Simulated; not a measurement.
# Quick settings and what they miss: MoW (P1, 2 atoms in the cell)

Self-consistent single point.

```
CELL_PARAMETERS angstrom
      1.57929    -2.23430     0.00000
      1.57929     2.23430     0.00000
      0.00000     0.00000     4.48659
ATOMIC_POSITIONS crystal
  Mo 0.99899 0.01023 0.00465
  W  0.50101 0.48977 0.49535
```

Method of the run: PBEsol, PAW files made with PBE (plane waves).

Base settings: basis.ecutwfc = 420 eV; kpoints.mp_grid.grid = 13 13 8; hamiltonian.xc = pbesol; hamiltonian.pseudopotentials = {kind: paw} (the program's default PAW files); scf.occupations.method = methfessel_paxton; scf.occupations.width = 0.1 eV.

Tight run (finer mesh or higher cutoff; not a proven limit): basis.ecutwfc: 420 eV → 590 eV; kpoints.mp_grid.grid: 13 13 8 → 18 18 11; scf.convergence.dr2_threshold: default (1e-07 eV) → 1e-09 eV. It gave Fermi level (on the code's own zero) 21.45 eV; pressure -5.46 GPa; largest force (vector length) 0.672 eV/Å.

Quick runs, as changes from the base:
- A: the base itself
- B: basis.ecutwfc: 420 eV → 335 eV; kpoints.mp_grid.grid: 13 13 8 → 6 6 6; scf.occupations.method: methfessel_paxton → gaussian; scf.occupations.width: 0.1 eV → 0.5 eV
- C: basis.ecutwfc: 420 eV → 250 eV; kpoints.mp_grid.grid: 13 13 8 → 6 6 6; scf.occupations.width: 0.1 eV → 0.5 eV
- D: basis.ecutwfc: 420 eV → 210 eV; kpoints.mp_grid.grid: 13 13 8 → 4 4 4; scf.convergence.dr2_threshold: default (1e-07 eV) → 0.001 eV
- E: basis.ecutwfc: 420 eV → 250 eV; kpoints.mp_grid.grid: 13 13 8 → 1 1 1; scf.occupations.method: methfessel_paxton → fermi_dirac; scf.occupations.width: 0.1 eV → 0.5 eV
- F: basis.ecutwfc: 420 eV → 210 eV; kpoints.mp_grid.grid: 13 13 8 → 8 8 8; scf.occupations.width: 0.1 eV → 0.2 eV

Energies are extrapolated to zero smearing width, which holds to low order in the width alone.

The count of work is k-points × plane waves × bands × iterations; it is no time. 

Pressures in the table are the program's without its Pulay estimate, at a fixed set of plane waves; the tight run's value above holds the estimate.

The starting cell comes from a database of computed structures (which also holds hypothetical and non-ambient phases and stackings), without a prior relaxation at this level. Its atoms were displaced at random from the sites of space group no. 65. Spin polarisation is off. In the base run, with a pressure of about -6 GPa the cell is away from its equilibrium volume at this level.

| run | energy less tight (meV/atom) | pressure less tight (GPa) | largest miss in a force vector (eV/Å) | count of work / tight |
|---|---|---|---|---|
| A | -5.0 | -0.09 | 0.026 | 0.20 |
| B | -29.9 | -0.83 | 0.018 | 0.023 |
| C | 296.3 | -25.41 | 0.038 | 0.016 |
| D | 1942.2 | -101.22 | 0.099 | 0.0028 |
| E | -90.6 | 27.39 | 1.250 | 0.00016 |
| F | 1860.0 | -100.87 | 0.065 | 0.027 |

Among the runs at the tight run's level, the energy misses run from 5.0 to 1942.2 meV/atom.

Keys are those of the program.
